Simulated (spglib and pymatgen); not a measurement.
## Cs$_{8}$Na$_{4}$YHo$_{3}$Cl$_{24}$: one structure

Space group R-3m, hexagonal axes (No. 166); a = 7.7094 Å, b = 7.7094 Å, c = 75.5335 Å, α = 90.00°, β = 90.00°, γ = 120.00°

```tsv
atom	site	symmetry	x	y	z
Cs	6c	3m	0.0000	0.0000	0.1875
Cs	6c	3m	0.0000	0.0000	0.0625
Cs	6c	3m	0.0000	0.0000	0.3124
Cs	6c	3m	0.0000	0.0000	0.4375
Na	6c	3m	0.0000	0.0000	0.1250
Na	6c	3m	0.0000	0.0000	0.3750
Y	3a	-3m	0.0000	0.0000	0.0000
Ho	6c	3m	0.0000	0.0000	0.2500
Ho	3b	-3m	0.0000	0.0000	0.5000
Cl	18h	.m	0.1725	0.3449	0.1465
Cl	18h	.m	0.5059	0.0117	0.0632
Cl	18h	.m	0.1620	0.3240	0.0202
Cl	18h	.m	0.3450	0.1725	0.1034
```

Q: Treat the ions as point charges Cs +1, Na +1, Y +3, Ho +3, Cl -1: what are the Madelung potentials and the lattice sum per formula unit?

A: Ewald energy -286.74 eV per Cs8Na4YHo3Cl24 (-27667 kJ/mol). Potentials: Cs (6c at 0.000, 0.000, 0.188) -7.09 V, Cs (6c at 0.000, 0.000, 0.063) -7.12 V, Cs (6c at 0.000, 0.000, 0.312) -7.11 V, Cs (6c at 0.000, 0.000, 0.438) -7.12 V, Na (6c at 0.000, 0.000, 0.125) -10.91 V, Na (6c at 0.000, 0.000, 0.375) -10.98 V, Y (3a) -21.69 V, Ho (6c) -21.89 V, Ho (3b) -21.83 V, Cl (18h at 0.172, 0.345, 0.147) 8.81 V, Cl (18h at 0.506, 0.012, 0.063) 8.78 V, Cl (18h at 0.162, 0.324, 0.020) 8.77 V, Cl (18h at 0.345, 0.172, 0.103) 8.78 V (zero of potential: the cell average). This is the point-charge term alone, without repulsion, polarisation or covalency.

Coordinates from mp-1226101 of the Materials Project (computed, not measured). (spglib and pymatgen; tolerance 0.01 Å.)
